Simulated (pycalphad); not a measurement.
**Effect of Ni content in Cu-Ni**

Computed with pycalphad from the COST 507 light-alloy database (1999), at 1 atm. The database dates from 1999; later assessments differ in places, in temperatures and in the compounds included. Amounts are mole fractions of atoms. Kinetics are ignored, which matters at the lower temperatures.

```json
[
 {"alloy": "Cu-0.3418Ni (wt.%)", "liquidus (K)": "?", "first solid": "fcc", "solidus (K)": "?", "phases at 670 K": "fcc 1.00"},
 {"alloy": "Cu-0.6746Ni (wt.%)", "liquidus (K)": "1362", "first solid": "fcc", "solidus (K)": "1361", "phases at 670 K": "fcc 1.00"},
 {"alloy": "Cu-1.017Ni (wt.%)", "liquidus (K)": "1365", "first solid": "fcc", "solidus (K)": "1362", "phases at 670 K": "fcc 1.00"},
 {"alloy": "Cu-1.359Ni (wt.%)", "liquidus (K)": "1367", "first solid": "fcc", "solidus (K)": "1364", "phases at 670 K": "fcc 1.00"},
 {"alloy": "Cu-2.045Ni (wt.%)", "liquidus (K)": "1371", "first solid": "fcc", "solidus (K)": "1367", "phases at 670 K": "fcc 1.00"},
 {"alloy": "Cu-2.722Ni (wt.%)", "liquidus (K)": "1376", "first solid": "fcc", "solidus (K)": "1369", "phases at 670 K": "fcc 1.00"}
]
```

Some entries are withheld; supply them.


- Cu-0.3418Ni (wt.%), liquidus (K): 1360
- Cu-0.3418Ni (wt.%), solidus (K): 1359
